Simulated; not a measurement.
## Lattice dynamics of AgS (built on the sites of a database entry of CuO)

Wanted: vibrations and spectra of AgS (built on the sites of a database entry of CuO); the cell is already relaxed. After the zone centre comes a 4×4×4 q mesh on a 12×12×12 k mesh.

Method: DFT LDA, scalar-relativistic, plane waves, PAW.

The structure was built from a prototype and need not be the compound's stable phase.

**1. Starting point**

Symmetry: Fm-3m, No. 225, cubic system. Conventional cell: a = 5.128 Å, b = 5.128 Å, c = 5.128 Å, α = 90.00°, β = 90.00°, γ = 90.00°. Ag has 6 S at 2.56 Å nearest. S has 6 Ag at 2.56 Å nearest. Farther neighbours and most contacts between anions are not listed.

**2. Modes at Γ**

The cell comes from relaxations at this level that are not shown. The zone centre comes first: it holds the modes that light can see, as far as symmetry allows. No field response is asked, since the mesh shows no gap.

File input.yaml:

```yaml
crystal:
  lattice:
    - [0.0, 2.5638909926, 2.5638909926]
    - [2.5638909926, 0.0, 2.5638909926]
    - [2.5638909926, 2.5638909926, 0.0]
  atoms:
    - { symbol: Ag, position: [0.0, 0.0, 0.0] }
    - { symbol: S, position: [0.5, 0.5, 0.5] }
kpoints:
  mp_grid: { grid: [12, 12, 12] }
hamiltonian:
  xc: lda
scf:
  occupations: { method: methfessel_paxton, width: 0.15 }
output:
  eigenvalues: true
phonons:
  method: dfpt
```

Started as:

```bash
> dft run input.yaml --threads 8 --pin off --max-ram 14336MiB --backend cpu --events-out ev --progress --plain --runs-dir out
```

Numbers of over 12 decimals in the logs are rounded to 6 here.

What it wrote:

```text
Engine: dft, aarch64-unknown-linux-gnu
Pseudopotentials: kind: paw
Pseudopotential: Ag, paw, valence charge 19, recommended cutoff 420 eV (normal), Ag.paw
Pseudopotential: S, paw, valence charge 6, recommended cutoff 420 eV (normal), S.paw
Functional definition: SPW92
  exchange = slater_x
  correlation = pw_c
Crystal: 2 atoms, lattice volume = 33.708 Å³
Basis set: ecut = 420 eV, 645 PW (Γ), exchange–correlation on 50×50×50 points (8 copies of the dense FFT grid, shifted against one another)
Bands: 17, of which v1, the nominal top of the filled ones, is band 13 counted from 1 (12 counted from 0)
Symmetry: 48 space group operations
k-points: 163 of 1728 (irreducible under 8 space group operations, time reversal used)
Non-local potential: Ag, projectors of the file, l = 0: 3, l = 1: 2, l = 2: 2, l = 3: 1
Non-local potential: S, projectors of the file, l = 0: 2, l = 1: 2, l = 2: 2
PAW form: soft (Blöchl's): semilocal exchange-correlation on the pseudo side does not see the compensation charge
PAW frozen core: Ag, regenerated for the run's functional, and the local potential with it (the file was generated under x = pbe(κ = 0.804, μ = 0.219515), c = pbe(β = 0.066725))
PAW frozen core: S, regenerated for the run's functional, and the local potential with it (the file was generated under x = pbe(κ = 0.804, μ = 0.219515), c = pbe(β = 0.066725))
PAW one-centre angular grid: Ag, 590 points (default); XC on 64 Gauss nodes
PAW one-centre angular grid: S, 110 points (default); XC on 64 Gauss nodes
Initial density: superposition of atomic densities (neutral atoms: chi_scale 0, normalization atom), corrected by the library's trained network
Initial wavefunctions: pseudopotential atomic-orbital guess
Functional: x = slater, c = lda
SCF iter   1: F=—  HF=-8327.680970 eV  |F-HF|=—  |Δ(HF+E_count)|=         —  Δρ=9.46e-3  dr2=2.03e-2  ethr=1.77e-3  ⟨swp⟩=5.0  Hψ=13420  notcnv=0
preconditioner: auto → Kerker (q_TF=auto, 2.596 Å⁻¹)  [metal: Δε(μ)=0.029 eV  Ē_g=11.584 eV  σ=0.150 eV  W_gap=0.16  n_scr=14 (ndim 8)  ℏωp=26.4 eV  f_vac=0.000  D(μ)=1.52/eV (n_scr^D=14)]
SCF iter   2: F=—  HF=-8327.675991 eV  |F-HF|=—  |Δ(HF+E_count)|=   4.98e-3  S|Δr|=    0.00e0  Δρ=4.42e-3  dr2=4.70e-3  ethr=8.11e-5  ⟨swp⟩=2.4  Hψ=5889  notcnv=0
SCF iter   3: F=—  HF=-8327.674729 eV  |F-HF|=—  |Δ(HF+E_count)|=   1.26e-3  S|Δr|=    0.00e0  Δρ=1.55e-3  dr2=5.89e-4  ethr=1.88e-5  ⟨swp⟩=1.2  Hψ=2802  notcnv=0
SCF iter   4: F=—  HF=-8327.674563 eV  |F-HF|=—  |Δ(HF+E_count)|=   1.65e-4  S|Δr|=    0.00e0  Δρ=2.46e-4  dr2=1.47e-5  ethr=2.36e-6  ⟨swp⟩=2.1  Hψ=4035  notcnv=0
SCF iter   5: F=—  HF=-8327.674561 eV  |F-HF|=—  |Δ(HF+E_count)|=   2.49e-6  S|Δr|=    0.00e0  Δρ=5.41e-5  dr2=8.34e-7  ethr=5.88e-8  ⟨swp⟩=1.0  Hψ=2757  notcnv=0
SCF iter   6: F=—  HF=-8327.674561 eV  |F-HF|=—  |Δ(HF+E_count)|=   3.16e-7  S|Δr|=    0.00e0  Δρ=1.16e-5  dr2=3.84e-8  ethr=3.34e-9  ⟨swp⟩=1.7  Hψ=3389  notcnv=0
SCF iter   7: F=—  HF=-8327.674561 eV  |F-HF|=—  |Δ(HF+E_count)|=   9.29e-9  S|Δr|=    0.00e0  Δρ=2.37e-6  dr2=1.24e-9  ethr=1.54e-10  ⟨swp⟩=2.2  Hψ=4098  notcnv=0
SCF iter   8: F=—  HF=-8327.674561 eV  |F-HF|=—  |Δ(HF+E_count)|=  7.28e-12  S|Δr|=    0.00e0  Δρ=4.00e-7  dr2=4.48e-11  ethr=4.98e-12  ⟨swp⟩=3.0  Hψ=4919  notcnv=0
SCF iter   9: F=-8327.674561 eV  HF=-8327.674561 eV  |F-HF|=0.00e0  |Δ(HF+E_count)|=  9.09e-12  S|Δr|=    0.00e0  Δρ=3.60e-8  dr2=2.27e-13  ethr=1.00e-12  ⟨swp⟩=5.3  Hψ=11002  notcnv=0
SCF 1 converged in 9 iterations: F = -8327.674561 eV  dr2 = 2.27e-13
  greatest PAW one-centre occupation: 1.002 electrons in one spin orbital (limit 2), on the Ag atom at site 0 (counted from 0), in its partial waves of l = 0
DFPT response loops at Γ: preconditioner auto → Kerker (q_TF=auto, 2.596 Å⁻¹) (partly filled bands, converged f_vac=0.000); β = 1.00, the filter's whole step (`scf.mixing.beta` (0.50) is not read by the response loops under this deck's `scf.mixing.preconditioner`; to damp them name `kerker` or `kerker_dos`, under which they read `scf.mixing.beta`, and type it under 1.00, their step now; both keys bind the ground state too); Broyden in place of MSR1
SCF converged after 9 iterations
Stability not checked: this state was not tested for a lower state beside it, because cold or Methfessel-Paxton smearing, or corrected tetrahedra, fill the levels in a way that the test cannot read (fill_not_monotonic; see scf.lower_state_search)
Free energy (F): -8327.674561 eV
Harris-Foulkes:  -8327.674561 eV  (|F-HF|=0.00e0)
Internal energy: -8327.672867 eV  (E = F + TS)
E sigma→0 (E₀):  -8327.674138 eV
Entropy (-TS):   -0.001694 eV (-0.847 meV/atom)
Fermi energy:    12.324147 eV
Step filling:    the computed levels leave a gap of 0.0000 eV = 0.0 smearing widths at the electron count; against every level under it full and every level over it empty, smearing changes F+E_penalty+E_count by -0.396 meV and its σ→0 estimate by +0.027 meV
--- Per-component energies (eV) ---
  E_band       = -289.879305
  E_kinetic    = 634.392249
  E_local      = -2812.137053  (includes V_loc(G=0)·N_el)
  E_nonlocal   = 116.828390
  E_hartree    = 1255.848167
  E_xc         = -280.061899
  E_vxc        = -322.513309  (∫ρ·V_xc dr)
  E_paw        = -4338.869145  (= ΣΔE_a)
  E_vpaw       = -418.146143  (= ΣTr[D̂ρ^β])
  E_aug_tail   = 0.000253  (compensation charges beyond the density's cutoff)
  E_ewald      = -2904.551833
  E_core_change = 0.878005  (= ΣΔE_core)
  E_smearing   = -0.001694  (= −TS)
  E_closure    = -0.000000  (closes the sum)
  Σ components = -8327.674561   (vs F -8327.674561, Δ=0.00e0)
--- Band table (eV; the first three rows and the last of 163) ---
  k-point 0: bands = [... 9 lower, 7.8759, 11.1764, 11.1764, 11.1764, 15.0787, 22.5973, 22.5973, 22.5973]
  k-point 1: bands = [... 9 lower, 7.9100, 10.7610, 11.3653, 11.3653, 15.5763, 21.7527, 22.5278, 22.5278]
  k-point 2: bands = [... 9 lower, 8.0160, 10.0234, 11.8368, 11.8368, 16.5346, 20.7233, 22.0161, 22.0161]
  k-point 162: bands = [... 9 lower, 9.1384, 9.3898, 9.3898, 10.3085, 17.5886, 20.4933, 20.6479, 20.6479]
--- Phonons (Γ-DFPT): 2 representative perturbations + reference, on 163 of 1728 k-points (Σ response iterations 6) ---
  k mesh reduced under 8 symmetry operations, with k and −k counted as one. Each operation leaves every solved perturbation unchanged. A smaller set is not used because it would not reduce the number of displacements times k-points to solve
  ASR residual: 1.046e-5 → 0.000e0 eV/Å²; symmetrization residual: 4.799e-6 eV/Å²
  ASR residual per site (eV/Å²): 1.05e-5 4.19e-6
  Γ frequencies (cm⁻¹): 0.00 0.00 0.00 248.70 248.70 248.70
  non-analytic LO–TO correction: not included (Born effective charges unavailable; polar crystals: no LO–TO splitting at Γ)
```

Elapsed: 3.9 s, on 8 threads of Arm Neoverse V2, shared host; peak memory 0.54 GiB; 25 s of CPU time.

In the SCF lines HF is the Harris–Foulkes energy and dr2 the Hartree energy of the density residual, in eV; the loop may stop once dr2 is under the threshold and the program's other checks hold. Hψ counts applications of the Hamiltonian.

This step gave:

```
volume per atom                                         : 16.85 Å³
gap on the k-mesh                                       : 0 eV
sum-rule residual before enforcement                    : 1.05e-5 eV/Å²
point group                                             : m-3m
highest optical mode at the zone centre (no LO-TO term) : 248.7 cm⁻¹
lowest optical zone-centre mode                         : 248.7 cm⁻¹
```

Patterns of degenerate modes are one choice out of their space. Modes at Γ, with each element's share of the kinetic energy:

| mode | frequency (cm⁻¹) | symmetry | Ag % | S % |
| --- | --- | --- | --- | --- |
| 1 | 0.0 | acoustic | 77 | 23 |
| 2 | 0.0 | acoustic | 77 | 23 |
| 3 | 0.0 | acoustic | 77 | 23 |
| 4 | 248.7 | T1u | 23 | 77 |
| 5 | 248.7 | T1u | 23 | 77 |
| 6 | 248.7 | T1u | 23 | 77 |

Displacements in mode 4 (248.7 cm⁻¹), the largest set to 1:
```
Ag1 -0.30  0.00  0.00
S2   1.00  0.00  0.00
```

Before it was imposed, the acoustic sum rule was missed by 1.0e-5 eV/Å². Small misses are needed for a sound result but don't prove that mesh and cutoff are converged. The lowest optical mode is real, 249 cm⁻¹.

**3. The dispersion**

Stability and thermal properties need the whole zone. Linear response on a 4×4×4 q mesh gives force constants as far as a supercell of that size would.

input.yaml, as its differences from that of step 2:

```diff
@@ -18 +18,8 @@
   method: dfpt
+  qmesh: [4, 4, 4]
+  temperatures: { t_max: 1000, t_step: 50 }
+  qpath:
+    path:
+      - [[0.0, 0.0, 0.0], [0.5, 0.0, 0.5], [0.625, 0.25, 0.625]]
+      - [[0.375, 0.375, 0.75], [0.0, 0.0, 0.0], [0.5, 0.5, 0.5], [0.5, 0.25, 0.75], [0.5, 0.0, 0.5]]
+    npoints: 10
```

What it wrote:

```text
[...]
Crystal: 2 atoms, lattice volume = 33.708 Å³
Basis set: ecut = 420 eV, 645 PW (Γ), exchange–correlation on 50×50×50 points (8 copies of the dense FFT grid, shifted against one another)
Bands: 17, of which v1, the nominal top of the filled ones, is band 13 counted from 1 (12 counted from 0)
Symmetry: 48 space group operations
k-points: 72 of 1728
[...]
SCF iter   1: F=—  HF=-8327.680973 eV  |F-HF|=—  |Δ(HF+E_count)|=         —  Δρ=9.46e-3  dr2=2.03e-2  ethr=1.77e-3  ⟨swp⟩=5.0  Hψ=5920  notcnv=0
[...]
SCF iter   9: F=-8327.674561 eV  HF=-8327.674561 eV  |F-HF|=1.82e-12  |Δ(HF+E_count)|=  7.28e-12  S|Δr|=    0.00e0  Δρ=3.53e-8  dr2=2.15e-13  ethr=1.00e-12  ⟨swp⟩=5.4  Hψ=4863  notcnv=0
SCF 1 converged in 9 iterations: F = -8327.674561 eV  dr2 = 2.15e-13
[...]
phonons: the bands overlap, so this run is a metal and interpolates without the dipole-dipole term. If the crystal is really an insulator or semiconductor, its LO-TO splitting is missing
NSCF: frozen V_eff on 72 k-points
[...]
DFPT response loops at q = (0, 0, 0) (fractional): preconditioner auto → Kerker (q_TF=auto, 2.596 Å⁻¹) (partly filled bands, converged f_vac=0.000); β = 1.00, the filter's whole step (`scf.mixing.beta` (0.50) is not read by the response loops under this deck's `scf.mixing.preconditioner`; to damp them name `kerker` or `kerker_dos`, under which they read `scf.mixing.beta`, and type it under 1.00, their step now; both keys bind the ground state too); Broyden in place of MSR1
[...]
SCF converged after 9 iterations
[...]
Free energy (F): -8327.674561 eV
[...]
Internal energy: -8327.672867 eV  (E = F + TS)
E sigma→0 (E₀):  -8327.674138 eV
Entropy (-TS):   -0.001694 eV (-0.847 meV/atom)
Fermi energy:    12.324147 eV
[...]
--- Band table (eV; the first three rows and the last of 72) ---
  k-point 0: bands = [... 9 lower, 7.8759, 11.1764, 11.1764, 11.1764, 15.0787, 22.5973, 22.5973, 22.5973]
  k-point 1: bands = [... 9 lower, 7.9100, 10.7610, 11.3653, 11.3653, 15.5763, 21.7527, 22.5278, 22.5278]
  k-point 2: bands = [... 9 lower, 8.0160, 10.0234, 11.8368, 11.8368, 16.5346, 20.7233, 22.0161, 22.0161]
  k-point 71: bands = [... 9 lower, 9.1384, 9.3898, 9.3898, 10.3085, 17.5886, 20.4933, 20.6479, 20.6479]
--- Phonons (Γ-DFPT): 2 representative perturbations + reference (Σ response iterations 6) ---
  ASR residual: 1.009e-5 → 0.000e0 eV/Å²; symmetrization residual: 3.927e-6 eV/Å²
  ASR residual per site (eV/Å²): 1.01e-5 5.47e-6
  Γ frequencies (cm⁻¹): 0.00 0.00 0.00 248.70 248.70 248.70
--- Phonons (arbitrary-q DFPT): 8 irreducible q on the 4×4×4 mesh ---
  q = [0.0000, 0.0000, 0.0000] (star 1, of the zone-centre solve; hermiticity 1.40e-6, symmetrization 2.33e-12): -0.00 -0.00 -0.00 248.70 248.70 248.70
  q = [0.0000, 0.0000, 0.2500] (star 8, 2 solved perturbations on 936 of 1728 k-point pairs; hermiticity 5.22e-7, symmetrization 1.07e-12): 63.27 63.27 110.99 192.30 192.30 229.42
[...]
q = [0.0000, 0.2500, 0.2500] (star 6, 4 solved perturbations in 1608 linear systems a pass and spin channel, the states on 510 of 1728 k-point pairs; hermiticity 9.70e-7, symmetrization 9.10e-13): 42.19 42.19 95.92 137.19 247.19 247.19
[...]
sum rule: each row above includes the acoustic sum rule's correction from the zone centre's row sums; it moved no ω² by more than (0.22 cm⁻¹)²
  mesh force constants: q→R imaginary residual 6.53e-18; ASR residual 1.009e-5 → 0.000e0 eV/Å²; symmetrization residual 7.994e-15 eV/Å²
  interpolated dispersion: 62 rows × 6 modes
  density of states and harmonic sums: on the 24×24×24 q-mesh, interpolated from the force constants of a 4×4×4 supercell (no non-analytic term)
  largest difference from the sums on the solved wave vectors: F 3.99e-2 eV, S 4.93e-5 and C_V 1.38e-5 eV/K
  zero-point energy: 0.053905 eV/cell   skipped modes (ω ≤ 0): 111, of them read as no rigid motion or as one in doubt: 108 (2.506e-1 modes/cell left out, lowest -117.68 cm⁻¹)   left out of the sums: 4.18e-2 of the cell's modes: C_V's classical limit lies that fraction below 3 k_B per atom; for a crystal, a wire or a layer, F and S can be off by more, and a phonons.interpolated_qmesh denser along its periods is the remedy for the sampling
```

Run time: 1.8 min. Hardware: 8 threads; peak memory 2.3 GiB.

Numbers from this step:

```
sum-rule residual before enforcement                    : 1.01e-5 eV/Å²
lowest frequency on the path                            : -113.9 cm⁻¹
highest frequency on the path or at a solved wavevector : 282.8 cm⁻¹
lowest mode on the q mesh (acoustic modes at Γ apart)   : -117.7 cm⁻¹
```

Frequencies (cm⁻¹) solved at each irreducible wavevector; negative means imaginary. Frequencies by wavevector, by row:

| q in reciprocal lattice units | star | mode 1 | mode 2 | mode 3 | mode 4 | mode 5 | mode 6 |
| --- | --- | --- | --- | --- | --- | --- | --- |
| 0 0 0 | 1 | 0 | 0 | 0 | 248.7 | 248.7 | 248.7 |
| 0 0 0.25 | 8 | 63.3 | 63.3 | 111 | 192.3 | 192.3 | 229.4 |
| 0 0 -0.5 | 4 | -93.9 | -93.9 | 119.9 | 119.9 | 152.1 | 243.2 |
| 0 0.25 0.25 | 6 | 42.2 | 42.2 | 95.9 | 137.2 | 247.2 | 247.2 |
| 0 0.25 -0.5 | 24 | 80.1 | 105.3 | 112.5 | 210.7 | 212.7 | 259.3 |
| 0 0.25 -0.25 | 12 | -117.7 | 69 | 123.3 | 141.1 | 188.7 | 246 |
| 0 -0.5 -0.5 | 3 | 58.1 | 58.1 | 97 | 264.2 | 264.2 | 279.2 |
| 0.25 -0.5 -0.25 | 6 | 80.3 | 80.3 | 92.7 | 128.4 | 259.7 | 259.7 |

Interpolated from a 4×4×4 q mesh. Phonon branches along the path, in cm⁻¹:

| point | branch 1 | branch 2 | branch 3 | branch 4 | branch 5 | branch 6 |
| --- | --- | --- | --- | --- | --- | --- |
| Γ | 0 | 0 | 0 | 249 | 249 | 249 |
| halfway | 42 | 42 | 96 | 137 | 247 | 247 |
| X | 58 | 58 | 97 | 264 | 264 | 279 |
| halfway | 65 | 73 | 99 | 253 | 253 | 282 |
| U | 67 | 99 | 103 | 211 | 227 | 280 |
| jump to K | 67 | 99 | 103 | 211 | 227 | 280 |
| halfway | -68 | 50 | 126 | 128 | 192 | 245 |
| Γ | 0 | 0 | 0 | 249 | 249 | 249 |
| halfway | 63 | 63 | 111 | 192 | 192 | 229 |
| L | -94 | -94 | 120 | 120 | 152 | 243 |
| halfway | 63 | 98 | 129 | 136 | 206 | 252 |
| W | 80 | 80 | 93 | 128 | 260 | 260 |
| halfway | 66 | 82 | 98 | 214 | 263 | 279 |
| X | 58 | 58 | 97 | 264 | 264 | 279 |

The phonon branches as a text plot (rows in cm⁻¹):

```
    275 |           ********                                *****
    258 |  *    ********    *     ***                 ***********
    241 |** ****        *    *****   ******    *******  *
    225 |        *       **       ***     *****        *      *
    208 |  *              **     *         *          *
    192 |                   ***** **        *                *
    175 |   *   *          *                         *      *
    159 |                        *           *  *****
    142 |    ***            ****              **    ***
    126 |                  ******            * *************
    109 |       ****      *      *          *
     93 |    ***    *********     **       *         ************
     76 |   *          ***   **           *         *  ****** *
     60 |  *    ********  *    *    *      ***        *      ****
     43 |      *           *    *****    **   *      *
     27 | *****                     **  **
     10 | *                          *  *
     -6 |*                            **           *
    -23 |
    -40 |                                           *
    -56 |                                      *
    -73 |                   *   *                 **
    -89 |                                       ***
   -106 |                    ***
         Γ           X  U|K            Γ         L        W     X
```

Tetrahedra on a 24×24×24 mesh, mean over bins of 5 cm-1. Interpolated from a 4×4×4 q mesh. The phonon density of states by wavenumber; read off at these points:

| wavenumber (cm⁻¹) | phonon density of states (1/cm⁻¹/cell) |
| --- | --- |
| -118 | 3.0e-5 |
| -102 | 0.00122 |
| -88 | 0.00271 |
| -78 | 0.00363 |
| -62 | 0.00286 |
| -48 | 0.00237 |
| -32 | 0.00187 |
| -22 | 0.00178 |
| -8 | 0.00184 |
| 8 | 0.00202 |
| 22 | 0.0033 |
| 32 | 0.00751 |
| 48 | 0.0180 |
| 62 | 0.0291 |
| 72 | 0.0451 |
| 78 | 0.0334 |
| 88 | 0.0244 |
| 98 | 0.0357 |
| 102 | 0.0313 |
| 108 | 0.0376 |
| 118 | 0.0302 |
| 132 | 0.0201 |
| 142 | 0.0361 |
| 158 | 0.0120 |
| 172 | 0.0091 |
| 188 | 0.0117 |
| 198 | 0.0147 |
| 212 | 0.0143 |
| 228 | 0.0145 |
| 242 | 0.0436 |
| 248 | 0.0526 |
| 252 | 0.0363 |
| 268 | 0.0145 |
| 282 | 0.00258 |

The partial phonon density of states has structure finer than the step of the table below, so its rows give means over 10 cm⁻¹, whole bins alone (the curve runs from -125 to 301 cm⁻¹). Peaks (cm⁻¹: height): Ag 70.8: 0.0343, 108.3: 0.0277, 119.0: 0.0286, 143.1: 0.0277, 247.6: 0.00685; S -68.6: 0.00574, 70.8: 0.0124, 188.6: 0.0156, 207.4: 0.0152, 244.9: 0.0420.

Phonopy on the run's constants, 19x19x19 mesh, Gaussian sigma 3.0 cm-1. Interpolated from a 4×4×4 q mesh. Table of partial phonon density of states by wavenumber; means over each step; values in 1/cm⁻¹/cell:

| wavenumber (cm⁻¹) | Ag | S |
| --- | --- | --- |
| -110 | 1.3e-5 | 6.7e-4 |
| -100 | 4.1e-5 | 0.00180 |
| -90 | 7.8e-5 | 0.00285 |
| -80 | 1.1e-4 | 0.00270 |
| -70 | 2.3e-4 | 0.00426 |
| -60 | 1.3e-4 | 0.00198 |
| -50 | 2.6e-4 | 0.00244 |
| -40 | 3.6e-4 | 0.00232 |
| -30 | 5.1e-4 | 0.00201 |
| -20 | 1.2e-4 | 4.7e-4 |
| -10 | 6.1e-5 | 4.5e-4 |
| 0 | 5.7e-5 | 2.8e-4 |
| 10 | 1.7e-4 | 4.5e-4 |
| 20 | 0.00105 | 0.00154 |
| 30 | 0.00365 | 0.00302 |
| 40 | 0.00779 | 0.00628 |
| 50 | 0.0113 | 0.00723 |
| 60 | 0.0170 | 0.00691 |
| 70 | 0.0312 | 0.0109 |
| 80 | 0.0222 | 0.00731 |
| 90 | 0.0196 | 0.00583 |
| 100 | 0.0266 | 0.00779 |
| 110 | 0.0260 | 0.00771 |
| 120 | 0.0259 | 0.00497 |
| 130 | 0.0213 | 0.00338 |
| 140 | 0.0253 | 0.00376 |
| 150 | 0.0151 | 0.00464 |
| 160 | 0.00624 | 0.00510 |
| 170 | 0.00338 | 0.00511 |
| 180 | 0.00255 | 0.00583 |
| 190 | 0.00365 | 0.0131 |
| 200 | 0.00161 | 0.00861 |
| 210 | 0.00316 | 0.0137 |
| 220 | 0.00224 | 0.0108 |
| 230 | 0.00320 | 0.0170 |
| 240 | 0.00501 | 0.0310 |
| 250 | 0.00596 | 0.0376 |
| 260 | 0.00450 | 0.0296 |
| 270 | 0.00174 | 0.0128 |
| 280 | 6.2e-4 | 0.00529 |
| 290 | 3.0e-5 | 2.6e-4 |

Second derivatives of the energy by pair, one row for each kind of neighbour of each atom listed. Each entry sums the pair over the periodic images of the supercell that the q mesh stands for, and in a polar crystal it holds the long-range dipole part too. Force constants by pair, by row:

| atom | neighbour | distance (Å) | third of the trace (eV/Å²) | along the pair's line (eV/Å²) |
| --- | --- | --- | --- | --- |
| Ag1 | itself | 0 | 6.337 | – |
| Ag1 | S | 2.564 | -0.7677 | -2.336 |
| Ag1 | Ag | 3.626 | -0.0493 | -0.3261 |
| Ag1 | S | 4.441 | 0.0141 | 0.0843 |
| Ag1 | Ag | 5.128 | -0.0706 | -0.2836 |
| Ag1 | S | 5.733 | -0.045 | -0.1024 |
| Ag1 | Ag | 6.28 | -0.0014 | 1.00e-4 |
| Ag1 | Ag | 7.252 | 0.0351 | 0.0408 |
| S2 | itself | 0 | 4.473 | – |
| S2 | Ag | 2.564 | -0.7677 | -2.336 |
| S2 | S | 3.626 | -0.137 | -0.7797 |
| S2 | Ag | 4.441 | 0.0141 | 0.0843 |
| S2 | S | 5.128 | 0.4371 | 1.274 |
| S2 | Ag | 5.733 | -0.045 | -0.1024 |
| S2 | S | 6.28 | -0.0057 | -0.0237 |
| S2 | S | 7.252 | 0.0622 | 0.1393 |

Symmetry leaves 8 wavevectors to solve. The lowest mode among them, the acoustic zeros apart, lies at q = (0, 0.25, -0.25) and is imaginary, 117.7i cm⁻¹, so the energy falls along it.

[end of part 1 of 2]

[Logs are printed without paths, hosts, clocks, repeated set-up lines and the standing remarks that a program may print on its own settings, such as how far it seeks lower states.]

[Hosts, paths, dates, database ids (printed as entryN), source tags and the programs' standing remarks are cut or masked in the printed files.]
